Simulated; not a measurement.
The gradient vanishes at this geometry of [Si(Me)3(OH)]+.

```xyz
15

C     -0.1054     1.2755    -1.2903
Si    -0.4110     0.1278     0.1131
C     -0.9104    -1.6179    -0.1555
C      1.6301    -0.1842     0.8741
O     -1.0860     0.7276     1.4433
H      0.5321     0.8157    -2.0483
H      0.3383     2.2213    -0.9740
H     -1.0768     1.4925    -1.7526
H     -0.2654    -2.1211    -0.8774
H     -1.9300    -1.5931    -0.5614
H     -0.9329    -2.1796     0.7795
H      1.4035    -0.7855     1.7500
H      2.0500    -0.6907     0.0081
H      1.9275     0.8473     1.0426
H     -1.1638     1.6640     1.6483
```
Charge +1, spin multiplicity 2.

### Question
Is this stationary point a minimum or a saddle point for PBE0/def2-TZVP, unrestricted? Give the evidence from the Hessian.

### Answer
Minimum. Harmonic wavenumbers (cm⁻¹): 102, 138, 143, 149, 152, 216, 249, 266, 305, 410, 484, 494 (the lowest ones). At this point <S²> = 0.75.
